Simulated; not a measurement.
The structure below was handed to an optimiser as a first guess. [Al(Me)(OH)2]+ (intended: bonds 1 Al–C, 2 Al–O, 3 C–H, 2 H–O), torsions set: O6-Al1-C2-H3 = 0 deg.

```xyz
9

Al     0.4247     0.3812     0.0431
C     -1.0775    -0.9243    -0.0860
H     -1.8804    -0.5255    -0.7033
H     -1.4883    -1.1614     0.8917
H     -0.7518    -1.8501    -0.5560
O      0.2841     1.8179    -0.7484
H      0.2539     2.6434    -1.2056
O      1.7474    -0.0442     0.9279
H      2.4876    -0.3369     1.4367
```
Charge +1, spin multiplicity 2.

Task: Does this structure survive relaxation with PBE0/def2-TZVP, unrestricted as run, and what comes out?

Result: After 17 energy evaluations the energy has fallen by 74.6 kJ/mol and the intended bonds are there. The end point (Cs): very flat minimum (lowest mode 18 cm⁻¹; its symmetry is not resolved). The set torsions now read 0°.

Final geometry:
Distances (Å): Al1–C2 2.228, Al1–O6 1.630, Al1–O8 1.630, C2–H3 1.086, C2–H4 1.090, C2–H5 1.090, O6–H7 0.955, O8–H9 0.955; angles (°): C2–Al1–O6 110.1, C2–Al1–O8 109.9, O6–Al1–O8 140.0, Al1–C2–H3 101.7, Al1–C2–H4 96.0, Al1–C2–H5 96.0, H3–C2–H4 118.3, H3–C2–H5 118.3, H4–C2–H5 117.8, Al1–O6–H7 145.1, Al1–O8–H9 144.8.

Another start of this set ends 4.18 kJ/mol lower at this level (same bonds; that end against this one: sorted bond angles differing by up to 10°; H–O–Al–O torsions 0/180° against 179/180°; Cs). At the end point <S²> = 0.76. Bonds are judged by distance (1.2 times the sum of covalent radii, 1.32 for bridging hydrogen, 1.5 where pieces are held stiffly; atoms across a flat four-ring of two O, N, S or halogen bridges, and doubly bridged s-block atoms, are not joined).
